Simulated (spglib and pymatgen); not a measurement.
Total pair distribution g(r) of the ideal crystal, all pairs weighted alike, broadened by a Gaussian of σ = 0.08 Å:

(r (Å), g(r)): (2.1, 0.00); (2.2, 0.02); (2.3, 0.44); (2.4, 2.54); (2.5, 3.75); (2.6, 1.28); (2.7, 0.32); (2.8, 1.10); (2.9, 1.24); (3.0, 1.35); (3.1, 2.33); (3.2, 1.46); (3.3, 1.86); (3.4, 1.46); (3.5, 0.25); (3.6, 0.01); (3.7, 0.00); (3.8, 0.02); (3.9, 0.47); (4.0, 2.08); (4.1, 2.19); (4.2, 0.73); (4.3, 0.90); (4.4, 1.04); (4.5, 0.30); (4.6, 0.64); (4.7, 2.21); (4.8, 1.75); (4.9, 0.30); (5.0, 0.03); (5.1, 0.35); (5.2, 1.48); (5.3, 1.40); (5.4, 0.34); (5.5, 0.05); (5.6, 0.41); (5.7, 1.33); (5.8, 1.31); (5.9, 1.61); (6.0, 2.36)

Question: To which candidate does the pair distribution belong?
A. Dy(TiGa2)2, I4/mmm (No. 139), a = b = 6.7207 Å, c = 5.4242 Å, α = β = γ = 90.00°
B. DyGa3Cu, I-4m2 (No. 119), a = b = 4.0395 Å, c = 10.6477 Å, α = β = γ = 90.00°
C. DyZnGa, P6₃/mmc (No. 194), a = b = 4.3543 Å, c = 7.2454 Å, α = β = 90.00°, γ = 120.00°
D. Dy2Ga3Cu, P3m1 (No. 156), a = b = 4.3312 Å, c = 7.2164 Å, α = β = 90.00°, γ = 120.00°

Answer: B, DyGa3Cu, I-4m2 (No. 119), a = b = 4.0395 Å, c = 10.6477 Å, α = β = γ = 90.00°

Other candidates: Dy2Ga3Cu, DFT-relaxed, Materials Project mp-1225325; DyZnGa, DFT-relaxed, Materials Project mp-1018682; Dy(TiGa2)2, DFT-relaxed, Materials Project mp-1025364.

Structure: Materials Project mp-1225592, relaxed with DFT. Worked out with spglib and pymatgen to 0.01 Å.
